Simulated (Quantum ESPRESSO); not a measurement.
# AlN/SiC(110) interfaces, stepped through the in-plane cubic lattice constant, part 2 of 10

What law, if any, do the results for AlN/SiC(110) interfaces follow against the in-plane cubic lattice constant?

Quantum ESPRESSO 7.5; plane-wave DFT, PBE, GBRV ultrasoft pseudopotentials.

So far. Step 2 (Relaxing cell and ions, 4.34 Å):  The last row is no step: it is a fresh SCF in the final cell with a new plane-wave basis, +0 meV from the row before.

The structure was built from a prototype and need not be the compound's stable phase.

## Step 3: Self-consistent run, 4.34 Å

A bulk run at that cell gives the reference energy and levels.

The input, m0.first.bulk.in:

```
&control
  prefix = 'm0.first.bulk'
  outdir = './out'
  pseudo_dir = './pseudo'
  calculation = 'scf'
  tprnfor = .true.
/
&system
  ibrav = 0
  nat = 4
  ntyp = 2
  ecutwfc = 40
  ecutrho = 200
  occupations = 'smearing'
  smearing = 'fd'
  degauss = 0.002
  nbnd = 12
/
&electrons
  conv_thr = 1e-09
  mixing_beta = 0.4
  electron_maxstep = 120
/
ATOMIC_SPECIES
  Al  26.9815  al_pbe_v1.uspp.F.UPF
  N   14.0070  n_pbe_v1.2.uspp.F.UPF
CELL_PARAMETERS angstrom
  4.34000000000000 0.00000000000000 0.00000000000000
  0.00000000000000 3.06884343000000 0.00000000000000
  0.00000000000000 0.00000000000000 3.14088716700000
ATOMIC_POSITIONS crystal
  Al  -0.001701140400 0.000000000000 0.000000000000
  N   0.251700439000 0.500000000000 0.000000000000
  Al  0.498300158700 0.500000000000 0.500000000000
  N   0.751700542700 0.000000000000 0.500000000000
K_POINTS automatic
  6 8 8 0 0 0
```

Run with:

```bash
> OMP_NUM_THREADS=1 mpirun -n 4 pw.x -nk 4 -in m0.first.bulk.in > m0.first.bulk.out
```

What it wrote:

```text
[banner, memory and clock lines left out]
Program PWSCF v.7.5 starts
[citation notice left out]

[...]
Message from routine setup:
[...]
bravais-lattice index     =            0
     lattice parameter (alat)  =       8.2014  a.u.
     unit-cell volume          =     282.3016 (a.u.)^3
     number of atoms/cell      =            4
     number of atomic types    =            2
     number of electrons       =        16.00
     number of Kohn-Sham states=           12
     kinetic-energy cutoff     =      40.0000  Ry
     charge density cutoff     =     200.0000  Ry
     scf convergence threshold =      1.0E-09
     mixing beta               =       0.4000
     number of iterations used =            8  plain     mixing
     Exchange-correlation= SLA  PW   PBE  PBE
                           (   1   4   3   4   0   0   0)

[...]
PseudoPot. # 1 for Al read from file:
     ./pseudo/al_pbe_v1.uspp.F.UPF
     Pseudo is Ultrasoft + core correction, Zval =  3.0
     Generated by new atomic code, or converted to UPF format
     Using radial grid of  893 points,  3 beta functions with:
                l(1) =   0
                l(2) =   1
                l(3) =   2
     Q(r) pseudized with  8 coefficients,  rinner =    0.900   0.900   0.900
                                                       0.900   0.900

     PseudoPot. # 2 for N  read from file:
     ./pseudo/n_pbe_v1.2.uspp.F.UPF
     Pseudo is Ultrasoft + core correction, Zval =  5.0
     Generated by new atomic code, or converted to UPF format
     Using radial grid of  729 points,  4 beta functions with:
                l(1) =   0
                l(2) =   0
                l(3) =   1
                l(4) =   1
     Q(r) pseudized with  8 coefficients,  rinner =    0.900   0.900   0.900

     atomic species   valence    mass     pseudopotential
     Al                3.00    26.98150     Al( 1.00)
     N                 5.00    14.00700     N ( 1.00)

      4 Sym. Ops. (no inversion) found

[...]
number of k points=   100  Fermi-Dirac smearing, width (Ry)=  0.0020

     Number of k-points >= 100: set verbosity='high' to print them.

     Dense  grid:    13477 G-vectors     FFT dimensions: (  40,  27,  27)

     Smooth grid:     9637 G-vectors     FFT dimensions: (  36,  24,  24)

     Initial potential from superposition of free atoms

     starting charge      15.9951, renormalised to      16.0000
     Starting wfcs are   16 randomized atomic wfcs

     per-process dynamical memory:    19.0 Mb

     Self-consistent Calculation

     iteration #  1     ecut=    40.00 Ry     beta= 0.40
     Davidson diagonalization with overlap
     ethr =  1.00E-02,  avg # of iterations =  3.6

     total energy              =     -53.83168909 Ry
     estimated scf accuracy    <       1.21213226 Ry

     iteration #  2     ecut=    40.00 Ry     beta= 0.40
[...]
total energy              =     -54.09168828 Ry
     estimated scf accuracy    <       0.03340257 Ry

     iteration #  3     ecut=    40.00 Ry     beta= 0.40
[...]
total energy              =     -54.09276140 Ry
     estimated scf accuracy    <       0.01134335 Ry

     iteration #  4     ecut=    40.00 Ry     beta= 0.40
[...]
total energy              =     -54.09322210 Ry
     estimated scf accuracy    <       0.00141618 Ry

     iteration #  5     ecut=    40.00 Ry     beta= 0.40
[...]
c_bands:  1 eigenvalues not converged
[...]
total energy              =     -54.09334015 Ry
     estimated scf accuracy    <       0.00010093 Ry

     iteration #  6     ecut=    40.00 Ry     beta= 0.40
[...]
total energy              =     -54.09338035 Ry
     estimated scf accuracy    <       0.00001733 Ry

     iteration #  7     ecut=    40.00 Ry     beta= 0.40
[...]
total energy              =     -54.09338066 Ry
     estimated scf accuracy    <       0.00000246 Ry

     iteration #  8     ecut=    40.00 Ry     beta= 0.40
[...]
total energy              =     -54.09338115 Ry
     estimated scf accuracy    <       0.00000004 Ry

     iteration #  9     ecut=    40.00 Ry     beta= 0.40
[...]
total energy              =     -54.09338116 Ry
     estimated scf accuracy    <          2.3E-09 Ry

     iteration # 10     ecut=    40.00 Ry     beta= 0.40
[...]
total energy              =     -54.09338116 Ry
     estimated scf accuracy    <          1.0E-09 Ry

     iteration # 11     ecut=    40.00 Ry     beta= 0.40
[...]
End of self-consistent calculation

     Number of k-points >= 100: set verbosity='high' to print the bands.

     the Fermi energy is     9.0222 ev

!    total energy              =     -54.09338116 Ry
     estimated scf accuracy    <          4.7E-11 Ry
     smearing contrib. (-TS)   =       0.00000000 Ry
     internal energy E=F+TS    =     -54.09338116 Ry

     The total energy is F=E-TS. E is the sum of the following terms:
     one-electron contribution =      -2.07593704 Ry
     hartree contribution      =      11.32742512 Ry
     xc contribution           =     -19.80023334 Ry
     ewald contribution        =     -43.54463589 Ry

     convergence has been achieved in  11 iterations

     Forces acting on atoms (cartesian axes, Ry/au):

     atom    1 type  1   force =    -0.00007176    0.00000000    0.00000000
     atom    2 type  2   force =     0.00007469    0.00000000    0.00000000
     atom    3 type  1   force =    -0.00007733    0.00000000    0.00000000
     atom    4 type  2   force =     0.00007440    0.00000000    0.00000000

     Total force =     0.000149     Total SCF correction =     0.000001

[...]
```

Wall time 11 s (4 MPI ranks of Intel Xeon at 2.70GHz, shared host); peak memory 0.25 GiB.

Numbers from this step:

```
free energy                          : -735.9779 eV
Fermi energy                         : 9.022 eV
valence top, on the run's zero       : 7.008 eV
conduction bottom, on the run's zero : 10.18 eV
gap by band count                    : 3.176 eV
```

## Step 4: Electrostatic potential, 4.34 Å

plot_num = 11 writes the bare and Hartree potential, from which vacuum levels or, in a crystal, the mean potential are read.

The input, m0.first.bulk.pot.in:

```
&inputpp
  prefix = 'm0.first.bulk'
  outdir = './out'
  filplot = 'm0.first.bulk.pot.dat'
  plot_num = 11
/
```

Run with:

```bash
> OMP_NUM_THREADS=1 mpirun -n 4 pp.x -in m0.first.bulk.pot.in > m0.first.bulk.pot.out
```

What it wrote:

```text
[banner, memory and clock lines left out]
Program POST-PROC v.7.5 starts

          URL

     ./out/m0.first.bulk.save/

     IMPORTANT: XC functional enforced from input :
     Exchange-correlation= PBE
                           (   1   4   3   4   0   0   0)
     Any further DFT definition will be discarded
     Please, verify this is what you really want

     Calling punch_plot, plot_num =  11
     Writing data to file  m0.first.bulk.pot.dat
     Message from routine chdens:
     namelist plot not found or invalid, exiting
```

Run time: 1.4 s. Hardware: 4 MPI ranks; peak memory 0.09 GiB; 4.1 s of CPU time.

Electrostatic potential energy of an electron; zero at the highest filled level of the SCF mesh. The potential energy, planar mean by z:

z (Å), potential energy, planar mean (eV) and a bar from the least value:
```
     0.00      -10.6 
     0.12      -10.0 ##
     0.23       -8.3 #######
     0.35       -6.0 ###############
     0.47       -3.8 ######################
     0.58       -2.2 ###########################
     0.70       -1.3 #############################
     0.81       -1.1 ##############################
     0.93       -1.7 ############################
     1.05       -2.9 ########################
     1.16       -4.9 ##################
     1.28       -7.2 ###########
     1.40       -9.2 ####
     1.51      -10.5 #
     1.63      -10.5 #
     1.74       -9.2 ####
     1.86       -7.2 ###########
     1.98       -4.9 ##################
     2.09       -2.9 ########################
     2.21       -1.7 ############################
     2.33       -1.1 ##############################
     2.44       -1.3 #############################
     2.56       -2.2 ###########################
     2.68       -3.8 ######################
     2.79       -6.0 ###############
     2.91       -8.3 #######
     3.02      -10.0 ##
```

[end of part 2 of 10]

[Logs are printed without paths, hosts, clocks, repeated set-up lines and the standing remarks that a program may print on its own settings, such as how far it seeks lower states.]

[Hosts, paths, dates, database ids (printed as entryN), source tags and the programs' standing remarks are cut or masked in the printed files.]

[Maps of the electrostatic potential energy from the unnamed code leave out the sawtooth potential of an applied field or a dipole correction, so their vacuum need not be flat; planar profiles and work functions include it.]
